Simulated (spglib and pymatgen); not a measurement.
BaO$_{6}$ in C2/c

Space group C2/c (No. 15); a = 9.438 Å, b = 6.343 Å, c = 8.046 Å, α = 90.00°, β = 92.65°, γ = 90.00°

```tsv
atom	site	symmetry	x	y	z
Ba	4e	2	0.0000	0.2270	0.2500
O	8f	1	0.1650	0.0451	0.5346
O	8f	1	0.3056	0.3561	0.3275
O	8f	1	0.4563	0.0618	0.0425
```

Question: What layers does a cut along (100) meet, and what is the surface unit cell?

Answer: Surface mesh 6.343 Å × 8.046 Å, angle 90.0°, area 51.04 Å². The stacking repeats (up to a lateral shift) every 4.714 Å. Layers (atoms within 0.1 Å grouped), per mesh:

| layer | height (Å) | atoms | gap to next (Å) |
|---|---|---|---|
| 1 | 0.00 | O2 | 0.28 |
| 2 | 0.28 | O2 | 1.05 |
| 3 | 1.33 | O2 | 0.28 |
| 4 | 1.60 | O2 | 1.14 |
| 5 | 2.75 | O2 | 0.41 |
| 6 | 3.16 | Ba2 | 0.41 |
| 7 | 3.57 | O2 | 1.14 |

Structure: Materials Project mp-1182169, relaxed with DFT. Worked out with spglib and pymatgen to 0.01 Å.
